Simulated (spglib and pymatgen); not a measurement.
```cif
data_C15Ho12Mn5
_chemical_formula_sum 'Ho12 Mn5 C15'
_space_group_name_H-M_alt 'P-62m'
_space_group_IT_number 189
_space_group_name_Hall 'P -6 -2'
_cell_length_a 10.40819
_cell_length_b 10.40819
_cell_length_c 5.01728
_cell_angle_alpha 90.000
_cell_angle_beta 90.000
_cell_angle_gamma 120.000
loop_
_atom_site_label
_atom_site_type_symbol
_atom_site_symmetry_multiplicity
_atom_site_Wyckoff_symbol
_atom_site_fract_x
_atom_site_fract_y
_atom_site_fract_z
_atom_site_occupancy
Ho1 Ho 3 g 0.20610 0.20610 0.50000 1
Ho2 Ho 6 j 0.26960 0.45530 0.00000 1
Ho3 Ho 3 g 0.57070 0.57070 0.50000 1
Mn1 Mn 3 f 0.00000 0.15380 0.00000 1
Mn2 Mn 2 d 0.33333 0.66667 0.50000 1
C1 C 3 f 0.00000 0.32760 0.00000 1
C2 C 3 f 0.20660 0.20660 0.00000 1
C3 C 3 f 0.00000 0.45700 0.00000 1
C4 C 6 k 0.28120 0.47730 0.50000 1
```

### Question
Compute the powder pattern for Cu Kα radiation (λ = 1.54184 Å).

### Answer
Simulated powder pattern, Cu Kα, λ = 1.54184 Å (kinematic, ideal powder, no thermal factors, no anomalous dispersion; the 30 strongest lines at most, above 1 %, up to 2θ = 90°):

```tsv
2θ (°)	d (Å)	I/Imax (%)	hkl
24.65	3.612	4.8	(1 1 -2 1)
26.16	3.407	8.9	(2 1 -3 0)
26.59	3.353	11	(2 0 -2 1)
31.75	2.819	100	(2 1 -3 1)
34.47	2.602	14	(2 2 -4 0)
34.80	2.578	9.8	(3 0 -3 1)
35.79	2.509	31	(0002)
35.92	2.500	27	(3 1 -4 0)
40.01	2.253	7.9	(4 0 -4 0)
44.87	2.020	4.3	(2 1 -3 2)
46.15	1.967	3.6	(4 1 -5 0)
50.54	1.806	9.5	(2 2 -4 2)
50.64	1.803	5.2	(5 0 -5 0)
51.62	1.771	19	(3 1 -4 2)
52.77	1.735	5.2	(3 3 -6 0)
54.05	1.697	4.1	(5 0 -5 1)
54.76	1.676	6.2	(4 0 -4 2)
56.10	1.639	7.4	(3 3 -6 1)
57.10	1.613	3.8	(4 2 -6 1)
60.05	1.541	11	(5 1 -6 1)
61.80	1.501	16	(2 1 -3 3)
63.55	1.464	5.2	(5 0 -5 2)
65.41	1.427	5.4	(3 3 -6 2)
65.70	1.421	4.9	(4 3 -7 1)
71.11	1.326	3.9	(6 1 -7 1)
76.16	1.250	4.2	(6 2 -8 0)
83.02	1.163	4.4	(5 1 -6 3)
83.17	1.161	3.5	(7 1 -8 1)
86.89	1.121	4.3	(3 1 -4 4)
87.11	1.119	6.1	(6 2 -8 2)
```

Coordinates from mp-1212501 of the Materials Project (computed, not measured). By spglib and pymatgen, symprec 0.01 Å.
